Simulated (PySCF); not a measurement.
Gas-phase reaction: Mo2O6 + O2 + 4 H → 2 MoO2(OH)2

Energies from PySCF, thermal terms from the rigid-rotor harmonic-oscillator model, ideal gas at 1 bar. † marks an energy on the PBE0/def2-TZVP geometry and frequencies; other levels use their own. Open shells (unrestricted): O2 (multiplicity 3), H (multiplicity 2); the rest are closed-shell singlets. B3LYP is the form with VWN-RPA correlation. Mo: scalar-relativistic def2 core potential, no spin-orbit coupling.

```tsv
level	ΔH°(298 K), kJ
B3LYP/def2-TZVP†	…
PBE0/def2-TZVP	-1395
r2SCAN/def2-TZVP†	-1397
LDA/def2-TZVP†	…
ωB97X-V/def2-TZVP†	-1413
```

Complete the blanks.


- B3LYP/def2-TZVP†, ΔH°(298 K), kJ: -1434
- LDA/def2-TZVP†, ΔH°(298 K), kJ: -1533
